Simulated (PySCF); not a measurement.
Gas-phase reaction: BHF2 + OH + F ⇌ BF2OH + HF

Method: PySCF energies plus ideal-gas RRHO corrections (1 bar). † marks an energy on the PBE0/def2-TZVP geometry and frequencies; other levels use their own. CCSD(T) freezes the core. 6-31G* has spherical d functions here. Open shells (unrestricted): OH (multiplicity 2), F (multiplicity 2); the rest are closed-shell singlets. Spin-orbit splitting is ignored; it lowers the true energy and changes the entropy of OH, F. B3LYP is the form with VWN-RPA correlation. BF2OH: computed as isolated molecules; such fragments, hydroxides, amides, oligomers or adducts are transient or little studied in the gas. CCSD(T) isn't extrapolated to the basis-set limit.

B3LYP/6-31G* gives ΔH°(298 K) = -679 kJ.

Question: What do CCSD(T)/def2-SVP†, r2SCAN/def2-TZVP†, PBE/def2-SVP give?

Answer: CCSD(T)/def2-SVP†: -700 kJ; r2SCAN/def2-TZVP†: -725 kJ; PBE/def2-SVP: -758 kJ. For scale, ΔH°(298 K) is -679 kJ at this level, -734 kJ at ωB97M-V/def2-TZVP†, and runs from -889 to -471 kJ over the 20 levels computed († marks an energy on the PBE0/def2-TZVP geometry).
